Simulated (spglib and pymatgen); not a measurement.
Total pair distribution g(r) of the ideal crystal, all pairs weighted alike, broadened by a Gaussian of σ = 0.08 Å:

(r (Å), g(r)): (1.7, 0.00); (1.8, 0.09); (1.9, 0.90); (2.0, 1.92); (2.1, 0.86); (2.2, 0.26); (2.3, 1.03); (2.4, 1.22); (2.5, 0.31); (2.6, 0.17); (2.7, 1.13); (2.8, 3.09); (2.9, 2.34); (3.0, 0.75); (3.1, 0.68); (3.2, 1.11); (3.3, 1.98); (3.4, 1.52); (3.5, 0.49); (3.6, 0.45); (3.7, 1.48); (3.8, 1.36); (3.9, 0.47); (4.0, 0.27); (4.1, 0.15); (4.2, 0.34); (4.3, 0.94); (4.4, 0.98); (4.5, 0.76); (4.6, 0.65); (4.7, 1.04); (4.8, 1.46); (4.9, 1.60); (5.0, 1.40); (5.1, 1.22); (5.2, 1.55); (5.3, 1.91); (5.4, 1.14); (5.5, 0.56); (5.6, 0.46); (5.7, 0.46); (5.8, 0.44); (5.9, 0.23); (6.0, 0.89)

**Question.** Which structure gives this pair distribution?
A) BaPrMn2O5, P4/mmm (No. 123), a = b = 4.0360 Å, c = 7.9421 Å, α = β = γ = 90.00°
B) Ba2TaTlO6, Fm-3m (No. 225), a = b = c = 8.5297 Å, α = β = γ = 90.00°
C) Ba2PrTaO6, C2/m (No. 12), a = 10.5462 Å, b = 6.0937 Å, c = 6.1571 Å, α = γ = 90.00°, β = 125.31°
D) Ba2LaTaO6, R-3, hexagonal axes (No. 148), a = b = 6.2004 Å, c = 14.9501 Å, α = β = 90.00°, γ = 120.00°

**Answer.** C, Ba2PrTaO6, C2/m (No. 12), a = 10.5462 Å, b = 6.0937 Å, c = 6.1571 Å, α = γ = 90.00°, β = 125.31°

Other candidates: BaPrMn2O5, DFT-relaxed, Materials Project mp-549776; Ba2TaTlO6, DFT-relaxed, Materials Project mp-1205650; Ba2LaTaO6, DFT-relaxed, Materials Project mp-13056.

Coordinates from mp-1205686 of the Materials Project (computed, not measured). Analysis: spglib and pymatgen, 0.01 Å.
